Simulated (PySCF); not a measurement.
Gas-phase reaction: BClF + 2 H → BH2Cl + F

Method: PySCF energies plus ideal-gas RRHO corrections (1 bar). † marks an energy on the PBE0/def2-TZVP geometry and frequencies. CCSD(T) freezes the core. Open shells (unrestricted): BClF (multiplicity 2), H (multiplicity 2), F (multiplicity 2); the rest are closed-shell singlets. Spin-orbit splitting is ignored; it lowers the true energy and changes the entropy of F. B3LYP is the form with VWN-RPA correlation. BH2Cl: computed as isolated molecules; such fragments, hydroxides, amides, oligomers or adducts are transient or little studied in the gas. CCSD(T) isn't extrapolated to the basis-set limit.

| level | ΔH°(298 K), kJ |
|---|---|
| B3LYP/def2-TZVP† | (withheld) |
| BLYP/def2-TZVP† | (withheld) |
| CCSD(T)/def2-TZVPP† | -182 |
| PBE/def2-TZVP† | (withheld) |
| PBE0/def2-QZVP† | -155 |
| ωB97X-V/def2-TZVP† | -178 |

Question: Complete the blanks.

Answer: 
- B3LYP/def2-TZVP†, ΔH°(298 K), kJ: -178
- BLYP/def2-TZVP†, ΔH°(298 K), kJ: -155
- PBE/def2-TZVP†, ΔH°(298 K), kJ: -127
